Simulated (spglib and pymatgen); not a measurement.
**Sr2GeN2 structure problem**

The cell below is in an arbitrary setting: basis, origin, orientation and order of atoms are not standard.

```
Sr2GeN2
1.0
   11.78692   -11.78692    -5.39457
    0.00000    11.78692     5.39457
    0.00000     0.00000     5.39457
Ge N Sr
8 16 16
Cartesian
  3.70227   3.55387   6.22900
 10.69168  -6.99731  -1.86285
 10.83147  -1.10385   3.53172
  4.93801  -3.43553   3.53172
  0.14050   9.58713   6.22900
  4.79822   2.45793   3.53172
  6.03396  -2.33959   0.83443
  9.59573  -8.09325   0.83443
  9.39347   1.84300   6.22900
  6.64888   2.25566   3.53172
  8.98081  -0.90158   3.53172
  6.23622  -0.48892   0.83443
  0.34276   7.73646   6.22900
  9.76523  -5.35928  -1.86285
 11.75792 -11.25274  -1.86285
  1.77853  -1.27334   0.83443
  3.87177   0.81990   3.53172
  3.08735   8.14912   8.92629
  5.86446  -5.07356  -1.86285
  3.50001   5.40454   6.22900
  0.75542   4.99188   3.53172
  7.95770  -7.16680   0.83443
  7.67199  -3.26604   0.83443
  2.06424   2.62742   6.22900
  6.86211   2.24729   6.22900
  7.55565  -7.00343  -1.86285
  2.18058  -1.10997   3.53172
  0.96865   5.00025   6.22900
  2.87412   8.14075   6.22900
  6.24459  -0.27570   3.53172
  3.49164   5.61776   3.53172
  3.70840   0.41785   0.83443
  0.13437   0.93624   0.83443
  9.38510   1.62978   3.53172
  9.60186  -4.95722   0.83443
  6.02783  -5.47561   0.83443
  8.76758  -0.89321   0.83443
  0.35113   7.52324   3.53172
  1.66219   2.46406   3.53172
  8.07404  -3.42940   3.53172
```

**Question.** Reduce this cell to its standard setting and name the space group.

**Answer.** Tetragonal, point group 4/mmm, Pearson symbol tP40; the primitive cell holds 40 atoms. Sites, in one of the equivalent choices of origin:

Space group P4₂/mbc (No. 135); a = 11.787 Å, b = 11.787 Å, c = 5.395 Å, α = 90.00°, β = 90.00°, γ = 90.00°

| atom | site | symmetry | x | y | z |
|---|---|---|---|---|---|
| Sr | 8h | m.. | 0.3484 | 0.0220 | 0.0000 |
| Sr | 8h | m.. | 0.1332 | 0.0808 | 0.5000 |
| Ge | 8h | m.. | 0.1511 | 0.2559 | 0.0000 |
| N | 8h | m.. | 0.0121 | 0.3345 | 0.0000 |
| N | 8h | m.. | 0.1339 | 0.0989 | 0.0000 |

Coordinates from mp-29089 of the Materials Project (computed, not measured). (spglib and pymatgen; tolerance 0.01 Å.)
